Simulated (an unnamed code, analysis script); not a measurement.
# FeGe2: which texture of moments is lowest, part 2 of 2

Aim: rank collinear and non-collinear patterns of moments in one cell of FeGe2.

unnamed code; PBE, PAW set soft_1.

So far, largest spin moment in the atom's sphere (μB): step 2 (two spin channels first) 1.32; step 4 (start: ferro) 1.35.

**5. Start: tetrahedral**

Level of this step: unnamed-code DFT on spinors from a typed pattern of moment directions; PBE, PAW set soft_1; PAW set soft_1 (unnamed code).

A symmetric pattern; a run keeps it where it is stationary.

The input, input.yaml:

```yaml
crystal:
  lattice:
    - [0.0, 0.0, -4.90280602]
    - [0.0, -5.9191131272, 0.0]
    - [-5.9191131272, 0.0, 0.0]
  atoms:
    - { symbol: Fe, position: [0.75, 0.5, 0.5], spin: 1.35, spin_axis: [0.57735, 0.57735, 0.57735] }
    - { symbol: Fe, position: [0.25, 0.0, 0.0], spin: 1.35, spin_axis: [0.57735, -0.57735, -0.57735] }
    - { symbol: Fe, position: [0.25, 0.5, 0.5], spin: 1.35, spin_axis: [-0.57735, 0.57735, -0.57735] }
    - { symbol: Fe, position: [0.75, 0.0, 0.0], spin: 1.35, spin_axis: [-0.57735, -0.57735, 0.57735] }
    - { symbol: Ge, position: [0.5, 0.34510739, 0.84510739] }
    - { symbol: Ge, position: [0.0, 0.84510739, 0.34510739] }
    - { symbol: Ge, position: [0.5, 0.15489261, 0.34510739] }
    - { symbol: Ge, position: [0.0, 0.65489261, 0.84510739] }
    - { symbol: Ge, position: [0.0, 0.34510739, 0.15489261] }
    - { symbol: Ge, position: [0.5, 0.84510739, 0.65489261] }
    - { symbol: Ge, position: [0.0, 0.15489261, 0.65489261] }
    - { symbol: Ge, position: [0.5, 0.65489261, 0.15489261] }
kpoints:
  mp_grid: { grid: [8, 7, 7] }
hamiltonian:
  xc: pbe
  pseudopotentials: { kind: paw, paw: { folder: soft_1 } }
scf:
  occupations: { method: fermi_dirac, width: 0.05 }
  max_iter: 120
  convergence: { dr2_threshold: 1.0e-08 }
  lower_state_search: "off"
basis:
  ecutwfc: 420.0
magnetization:
  noncollinear: true
output:
  write_density: true
  write_potential: true
  elf: true
  volumetric_format: npy
```

Started as:

```
$ dft run input.yaml --threads 2 --pin off --max-ram 5632MiB --backend cpu --events-out ev --progress --plain --runs-dir out
```

Numbers of over 12 decimals in the logs are rounded to 6 here.

Log:

```text
[...]
Crystal: 12 atoms, lattice volume = 171.774 Å³
Basis set: ecut = 420 eV, 3357 PW (Γ)
Bands: 212, of which v1, the nominal top of the filled ones, is band 176 counted from 1 (175 counted from 0)
Symmetry: 32 space group operations
[...]
k-points: 50 of 392
[...]
Starting moments: Σ|m| = 5.4 μB on 4 of 12 sites
[...]
k-point 0: bands = [... 172 lower, 14.2509, 14.2509, 15.1488, 15.1488, 15.7520, 15.7520, 15.7520, 15.7520, ... 32 higher]
  k-point 1: bands = [... 172 lower, 14.3676, 14.3676, 15.1530, 15.1530, 15.6859, 15.6859, 15.7626, 15.7626, ... 32 higher]
  k-point 2: bands = [... 172 lower, 14.6319, 14.6319, 14.8190, 14.8190, 15.1333, 15.1333, 15.6636, 15.6636, ... 32 higher]
  k-point 49: bands = [... 172 lower, 14.4896, 14.4896, 14.4896, 14.4896, 15.8195, 15.8195, 15.8196, 15.8196, ... 32 higher]
[key lines of the parts left out:]
SCF converged after 21 iterations
Magnetization: |M| = 0.0000 μB,  M = (-0.0000, -0.0000, -0.0000) μB
Free energy (F): -52282.688496 eV
Fermi energy:    15.084402 eV
```

Wall time 12 min (2 threads of Arm Neoverse V1, shared host); peak memory 3 GiB; 25 min of CPU time.

It ends antiferromagnetic; the largest site carries 1.52 μB.

Spin moment in the atom's sphere by atom:

```csv
atom,x (μB),y (μB),z (μB),size
Fe1,0.00,1.52,0.00,1.52
Fe2,0.00,-1.52,0.00,1.52
Fe3,0.00,1.52,0.00,1.52
Fe4,0.00,-1.52,0.00,1.52
Ge5,0.00,0.00,0.00,0.00
Ge6,0.00,0.00,0.00,0.00
Ge7,0.00,0.00,0.00,0.00
Ge8,0.00,0.00,0.00,0.00
Ge9,0.00,0.00,0.00,0.00
Ge10,0.00,0.00,0.00,0.00
Ge11,0.00,0.00,0.00,0.00
Ge12,0.00,0.00,0.00,0.00
```

**6. Start: collinear +-+-**

input.yaml, the sections that differ from step 5:

```yaml
crystal:
  lattice:
    - [0.0, 0.0, -4.90280602]
    - [0.0, -5.9191131272, 0.0]
    - [-5.9191131272, 0.0, 0.0]
  atoms:
    - { symbol: Fe, position: [0.75, 0.5, 0.5], spin: 1.35, spin_axis: [0.0, 0.0, 1.0] }
    - { symbol: Fe, position: [0.25, 0.0, 0.0], spin: 1.35, spin_axis: [0.0, 0.0, -1.0] }
    - { symbol: Fe, position: [0.25, 0.5, 0.5], spin: 1.35, spin_axis: [0.0, 0.0, 1.0] }
    - { symbol: Fe, position: [0.75, 0.0, 0.0], spin: 1.35, spin_axis: [0.0, 0.0, -1.0] }
    - { symbol: Ge, position: [0.5, 0.34510739, 0.84510739] }
    - { symbol: Ge, position: [0.0, 0.84510739, 0.34510739] }
    - { symbol: Ge, position: [0.5, 0.15489261, 0.34510739] }
    - { symbol: Ge, position: [0.0, 0.65489261, 0.84510739] }
    - { symbol: Ge, position: [0.0, 0.34510739, 0.15489261] }
    - { symbol: Ge, position: [0.5, 0.84510739, 0.65489261] }
    - { symbol: Ge, position: [0.0, 0.15489261, 0.65489261] }
    - { symbol: Ge, position: [0.5, 0.65489261, 0.15489261] }
# kpoints, hamiltonian, scf, basis, magnetization: as in step 5
# output: removed
```

Log:

```text
[...]
Crystal: 12 atoms, lattice volume = 171.774 Å³
Basis set: ecut = 420 eV, 3357 PW (Γ)
Bands: 212, of which v1, the nominal top of the filled ones, is band 176 counted from 1 (175 counted from 0)
Symmetry: 32 space group operations + 32 with time reversal
[...]
k-points: 50 of 392
[...]
Starting moments: Σ|m| = 5.4 μB on 4 of 12 sites
[...]
site 9: m = (+0.0000, +0.0000, +0.0000) μB, |m| = 0.0000 μB  (R = 1.05 Å)
  site 10: m = (+0.0000, +0.0000, -0.0000) μB, |m| = 0.0000 μB  (R = 1.05 Å)
  site 11: m = (+0.0000, +0.0000, +0.0000) μB, |m| = 0.0000 μB  (R = 1.05 Å)
Free energy (F): -52282.688496 eV
[...]
Internal energy: -52282.660496 eV  (E = F + TS)
E sigma→0 (E₀):  -52282.674496 eV
Entropy (-TS):   -0.027999 eV (-2.333 meV/atom)
Fermi energy:    15.084399 eV
[...]
[key lines of the parts left out:]
SCF converged after 19 iterations
Magnetization: |M| = 0.0000 μB,  M = (+0.0000, +0.0000, +0.0000) μB
```

The job ended after 8.9 min (2 threads; peak memory 3 GiB).

It ends antiferromagnetic; the largest site carries 1.52 μB.

Spin moment in the atom's sphere by atom:

```csv
atom,x (μB),y (μB),z (μB),size
Fe1,0.00,0.00,1.52,1.52
Fe2,0.00,0.00,-1.52,1.52
Fe3,0.00,0.00,1.52,1.52
Fe4,0.00,0.00,-1.52,1.52
Ge5,0.00,0.00,0.00,0.00
Ge6,0.00,0.00,0.00,0.00
Ge7,0.00,0.00,0.00,0.00
Ge8,0.00,0.00,0.00,0.00
Ge9,0.00,0.00,0.00,0.00
Ge10,0.00,0.00,0.00,0.00
Ge11,0.00,0.00,0.00,0.00
Ge12,0.00,0.00,0.00,0.00
```

**7. Start: 90 degrees in a plane**

input.yaml, the sections that differ from step 6:

```yaml
crystal:
  lattice:
    - [0.0, 0.0, -4.90280602]
    - [0.0, -5.9191131272, 0.0]
    - [-5.9191131272, 0.0, 0.0]
  atoms:
    - { symbol: Fe, position: [0.75, 0.5, 0.5], spin: 1.35, spin_axis: [1.0, 0.0, 0.0] }
    - { symbol: Fe, position: [0.25, 0.0, 0.0], spin: 1.35, spin_axis: [0.0, 1.0, 0.0] }
    - { symbol: Fe, position: [0.25, 0.5, 0.5], spin: 1.35, spin_axis: [-1.0, 0.0, 0.0] }
    - { symbol: Fe, position: [0.75, 0.0, 0.0], spin: 1.35, spin_axis: [0.0, -1.0, 0.0] }
    - { symbol: Ge, position: [0.5, 0.34510739, 0.84510739] }
    - { symbol: Ge, position: [0.0, 0.84510739, 0.34510739] }
    - { symbol: Ge, position: [0.5, 0.15489261, 0.34510739] }
    - { symbol: Ge, position: [0.0, 0.65489261, 0.84510739] }
    - { symbol: Ge, position: [0.0, 0.34510739, 0.15489261] }
    - { symbol: Ge, position: [0.5, 0.84510739, 0.65489261] }
    - { symbol: Ge, position: [0.0, 0.15489261, 0.65489261] }
    - { symbol: Ge, position: [0.5, 0.65489261, 0.15489261] }
# kpoints, hamiltonian, scf, basis, magnetization: as in step 6
```

Log:

```text
[...]
Crystal: 12 atoms, lattice volume = 171.774 Å³
Basis set: ecut = 420 eV, 3357 PW (Γ)
Bands: 212, of which v1, the nominal top of the filled ones, is band 176 counted from 1 (175 counted from 0)
Symmetry: 32 space group operations + 32 with time reversal
[...]
k-points: 50 of 392
[...]
Starting moments: Σ|m| = 5.4 μB on 4 of 12 sites
[...]
site 9: m = (+0.0000, +0.0000, -0.0000) μB, |m| = 0.0000 μB  (R = 1.05 Å)
  site 10: m = (+0.0000, -0.0000, +0.0000) μB, |m| = 0.0000 μB  (R = 1.05 Å)
  site 11: m = (-0.0000, -0.0000, -0.0000) μB, |m| = 0.0000 μB  (R = 1.05 Å)
Free energy (F): -52281.961057 eV
[...]
Internal energy: -52281.866138 eV  (E = F + TS)
E sigma→0 (E₀):  -52281.913597 eV
Entropy (-TS):   -0.094920 eV (-7.910 meV/atom)
Fermi energy:    14.968960 eV
[...]
[key lines of the parts left out:]
SCF converged after 24 iterations
Magnetization: |M| = 0.0000 μB,  M = (-0.0000, +0.0000, -0.0000) μB
```

Elapsed: 12 min, on 2 threads; peak memory 3.1 GiB; 24 min of CPU time.

It ends antiferromagnetic; the largest site carries 1.09 μB.

Spin moment in the atom's sphere by atom:

```csv
atom,x (μB),y (μB),z (μB),size
Fe1,0.77,0.77,0.00,1.09
Fe2,0.77,0.77,0.00,1.09
Fe3,-0.77,-0.77,0.00,1.09
Fe4,-0.77,-0.77,0.00,1.09
Ge5,0.00,0.00,0.00,0.00
Ge6,0.00,0.00,0.00,0.00
Ge7,0.00,0.00,0.00,0.00
Ge8,0.00,0.00,0.00,0.00
Ge9,0.00,0.00,0.00,0.00
Ge10,0.00,0.00,0.00,0.00
Ge11,0.00,0.00,0.00,0.00
Ge12,0.00,0.00,0.00,0.00
```

For the largest spin moment in the atom's sphere, step 5 gave 1.52 μB; this run, with other starting moments and pattern 90 degrees in a plane, gives 1.09 μB (-28 %).

**8. Start: collinear ++--**

input.yaml, the sections that differ from step 7:

```yaml
crystal:
  lattice:
    - [0.0, 0.0, -4.90280602]
    - [0.0, -5.9191131272, 0.0]
    - [-5.9191131272, 0.0, 0.0]
  atoms:
    - { symbol: Fe, position: [0.75, 0.5, 0.5], spin: 1.35, spin_axis: [0.0, 0.0, 1.0] }
    - { symbol: Fe, position: [0.25, 0.0, 0.0], spin: 1.35, spin_axis: [0.0, 0.0, 1.0] }
    - { symbol: Fe, position: [0.25, 0.5, 0.5], spin: 1.35, spin_axis: [0.0, 0.0, -1.0] }
    - { symbol: Fe, position: [0.75, 0.0, 0.0], spin: 1.35, spin_axis: [0.0, 0.0, -1.0] }
    - { symbol: Ge, position: [0.5, 0.34510739, 0.84510739] }
    - { symbol: Ge, position: [0.0, 0.84510739, 0.34510739] }
    - { symbol: Ge, position: [0.5, 0.15489261, 0.34510739] }
    - { symbol: Ge, position: [0.0, 0.65489261, 0.84510739] }
    - { symbol: Ge, position: [0.0, 0.34510739, 0.15489261] }
    - { symbol: Ge, position: [0.5, 0.84510739, 0.65489261] }
    - { symbol: Ge, position: [0.0, 0.15489261, 0.65489261] }
    - { symbol: Ge, position: [0.5, 0.65489261, 0.15489261] }
# kpoints, hamiltonian, scf, basis, magnetization: as in step 7
```

Log:

```text
[...]
Crystal: 12 atoms, lattice volume = 171.774 Å³
Basis set: ecut = 420 eV, 3357 PW (Γ)
Bands: 212, of which v1, the nominal top of the filled ones, is band 176 counted from 1 (175 counted from 0)
Symmetry: 32 space group operations + 32 with time reversal
[...]
k-points: 50 of 392
[...]
Starting moments: Σ|m| = 5.4 μB on 4 of 12 sites
[...]
site 9: m = (+0.0000, +0.0000, +0.0000) μB, |m| = 0.0000 μB  (R = 1.05 Å)
  site 10: m = (+0.0000, +0.0000, +0.0000) μB, |m| = 0.0000 μB  (R = 1.05 Å)
  site 11: m = (+0.0000, +0.0000, +0.0000) μB, |m| = 0.0000 μB  (R = 1.05 Å)
Free energy (F): -52281.961057 eV
[...]
Internal energy: -52281.866137 eV  (E = F + TS)
E sigma→0 (E₀):  -52281.913597 eV
Entropy (-TS):   -0.094920 eV (-7.910 meV/atom)
Fermi energy:    14.968961 eV
[...]
[key lines of the parts left out:]
SCF converged after 26 iterations
Magnetization: |M| = 0.0000 μB,  M = (+0.0000, +0.0000, -0.0000) μB
```

It took 12 min on 2 threads; peak memory 3 GiB.

It ends antiferromagnetic; the largest site carries 1.09 μB.

For the largest spin moment in the atom's sphere, step 5 gave 1.52 μB; this run, with other starting moments and pattern collinear ++--, gives 1.09 μB (-28 %).

**9. Start: random 2**

Random directions favour no pattern, so the moments can find one that was not thought of.

input.yaml, the sections that differ from step 8:

```yaml
crystal:
  lattice:
    - [0.0, 0.0, -4.90280602]
    - [0.0, -5.9191131272, 0.0]
    - [-5.9191131272, 0.0, 0.0]
  atoms:
    - { symbol: Fe, position: [0.75, 0.5, 0.5], spin: 1.35, spin_axis: [-0.68427, -0.72361, -0.090351] }
    - { symbol: Fe, position: [0.25, 0.0, 0.0], spin: 1.35, spin_axis: [-0.139336, 0.70249, -0.69792] }
    - { symbol: Fe, position: [0.25, 0.5, 0.5], spin: 1.35, spin_axis: [-0.481029, -0.87641, 0.022723] }
    - { symbol: Fe, position: [0.75, 0.0, 0.0], spin: 1.35, spin_axis: [-0.740288, 0.524167, 0.420978] }
    - { symbol: Ge, position: [0.5, 0.34510739, 0.84510739] }
    - { symbol: Ge, position: [0.0, 0.84510739, 0.34510739] }
    - { symbol: Ge, position: [0.5, 0.15489261, 0.34510739] }
    - { symbol: Ge, position: [0.0, 0.65489261, 0.84510739] }
    - { symbol: Ge, position: [0.0, 0.34510739, 0.15489261] }
    - { symbol: Ge, position: [0.5, 0.84510739, 0.65489261] }
    - { symbol: Ge, position: [0.0, 0.15489261, 0.65489261] }
    - { symbol: Ge, position: [0.5, 0.65489261, 0.15489261] }
# kpoints, hamiltonian, scf, basis, magnetization: as in step 8
```

Log:

```text
[...]
Crystal: 12 atoms, lattice volume = 171.774 Å³
Basis set: ecut = 420 eV, 3357 PW (Γ)
Bands: 212, of which v1, the nominal top of the filled ones, is band 176 counted from 1 (175 counted from 0)
Symmetry: 8 space group operations
[...]
k-points: 59 of 392
[...]
Starting moments: Σ|m| = 5.4 μB on 4 of 12 sites
[...]
site 9: m = (-0.0000, -0.0000, -0.0000) μB, |m| = 0.0000 μB  (R = 1.05 Å)
  site 10: m = (-0.0000, -0.0000, -0.0000) μB, |m| = 0.0000 μB  (R = 1.05 Å)
  site 11: m = (-0.0000, -0.0000, -0.0000) μB, |m| = 0.0000 μB  (R = 1.05 Å)
Free energy (F): -52282.688496 eV
[...]
Internal energy: -52282.660496 eV  (E = F + TS)
E sigma→0 (E₀):  -52282.674496 eV
Entropy (-TS):   -0.027999 eV (-2.333 meV/atom)
Fermi energy:    15.084405 eV
[...]
[key lines of the parts left out:]
SCF converged after 62 iterations
Magnetization: |M| = 0.0032 μB,  M = (+0.0015, +0.0003, +0.0029) μB
```

Wall time 36 min (2 threads); peak memory 3.4 GiB; 73 min of CPU time.

It ends antiferromagnetic; the largest site carries 1.52 μB.

**10. Side runs that gave no result**

| changed | outcome |
| --- | --- |
| scf.mixing | cut off at the time limit |

**11. Ranking**

The last two columns average e·e over the pairs of the two nearest shells of magnetic atoms: 1 is parallel, −1 opposed.

The states reached:

```csv
start,final state,energy (meV/magnetic atom),net moment (μB/cell),mean moment (μB),least moment (μB),typed angles to the first (deg),final angles to the first (deg),triple product of the first three,"mean cosine, nearest magnetic neighbours",second shell
ferro,ferromagnetic,23.66,4.894,1.353,1.353,0 0 0,0 0 0,0,1,1
tetrahedral,antiferromagnetic,0,0,1.516,1.516,109 109 109,180 0 180,0,1,-1
collinear +-+-,antiferromagnetic,0,0,1.516,1.516,180 0 180,180 0 180,0,1,-1
90 degrees in a plane,antiferromagnetic,181.9,0,1.09,1.09,90 180 90,0 180 180,0,-1,-1
collinear ++--,antiferromagnetic,181.9,0,1.09,1.09,0 180 180,0 180 180,0,-1,-1
random 2,antiferromagnetic,0,0.0032,1.516,1.516,110 16 85,180 0 180,0,1,-1
```

**12. Summary of results**

| Quantity | Value |
| --- | --- |
| lowest state found | antiferromagnetic |
| mean cosine between nearest magnetic neighbours there | 1.0 |
| net moment of the lowest state | 0 μB a cell |
| mean moment in the lowest state | 1.52 μB |

In words: The lowest state found is antiferromagnetic, reached from the start «tetrahedral», 23.7 meV a magnetic atom under the next one (ferromagnetic). 3 of the 6 converged starts end within 0.1 meV of the lowest. 3 starts left the typed angles, so their energies belong to the state reached. Without spin–orbit coupling only the angles between moments count. Only the listed patterns were tried. The 6 spinor runs took 1.5 h of wall time, added up. Computed site moments are spin alone, inside a sphere; measured ones hold the orbital part and are lowered by fluctuations. Energies are free energies at a smearing of 0.05 eV, and with partly filled levels differences shift, at times strongly, as the smearing goes to zero. In doubt: the program's search for lower states was switched off, so a lower magnetic state than those reached may exist.

Comparison with the measured values:

| quantity | measured | PBE, PAW set soft_1 |
| --- | --- | --- |
| moment (Fe) (μB) | 1.2 | 1.52 (+26.4 %) |

Measured values from arxiv:2108.06882 (2021).

**Verdict.** The moment is off by +26.4 %. No cell relaxation is part of this session.

[Logs and program files are shortened in this print: banners, set-up blocks, solver, clock and traceback lines can be left out without a mark of their own.]

[Logs are printed without paths, hosts, clocks, repeated set-up lines and the standing remarks that a program may print on its own settings, such as how far it seeks lower states.]

[Hosts, paths, dates, database ids (printed as entryN), source tags and the programs' standing remarks are cut or masked in the printed files.]
